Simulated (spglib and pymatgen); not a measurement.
**Gd2S3 structure problem**

```cif
data_Gd8S12
_chemical_formula_sum 'Gd8 S12'
_space_group_name_H-M_alt 'Pnma'
_space_group_IT_number 62
_space_group_name_Hall '-P 2ac 2n'
_cell_length_a 7.39174
_cell_length_b 3.93796
_cell_length_c 15.29389
_cell_angle_alpha 90.000
_cell_angle_beta 90.000
_cell_angle_gamma 90.000
loop_
_space_group_symop_operation_xyz
  'x, y, z'
  '-x, -y, -z'
  '-x+1/2, -y, z+1/2'
  'x+1/2, y, -z+1/2'
  'x+1/2, -y+1/2, -z+1/2'
  '-x+1/2, y+1/2, z+1/2'
  '-x, y+1/2, -z'
  'x, -y+1/2, z'
loop_
_atom_site_label
_atom_site_type_symbol
_atom_site_symmetry_multiplicity
_atom_site_Wyckoff_symbol
_atom_site_fract_x
_atom_site_fract_y
_atom_site_fract_z
_atom_site_occupancy
Gd1 Gd 4 c 0.13907 0.25000 0.20500 1
Gd2 Gd 4 c 0.23351 0.75000 0.45731 1
S1 S 4 c 0.12387 0.75000 0.06772 1
S2 S 4 c 0.15221 0.25000 0.78142 1
S3 S 4 c 0.01003 0.25000 0.39225 1
```

Question: With the formal charges Gd +3, S -2, give the electrostatic site potentials and the Ewald energy per formula unit.

Answer: Ewald energy -129.04 eV per Gd2S3 (-12450 kJ/mol). Potentials: Gd (4c at 0.139, 0.250, 0.205) -25.58 V, Gd (4c at 0.234, 0.750, 0.457) -25.25 V, S (4c at 0.124, 0.750, 0.068) 17.94 V, S (4c at 0.152, 0.250, 0.781) 17.86 V, S (4c at 0.010, 0.250, 0.392) 16.99 V (zero of potential: the cell average). This is the point-charge term alone, without repulsion, polarisation or covalency.

The structure is the DFT-relaxed one (GGA, GGA+U or r2SCAN) of Materials Project entry mp-669509. Worked out with spglib and pymatgen to 0.01 Å.
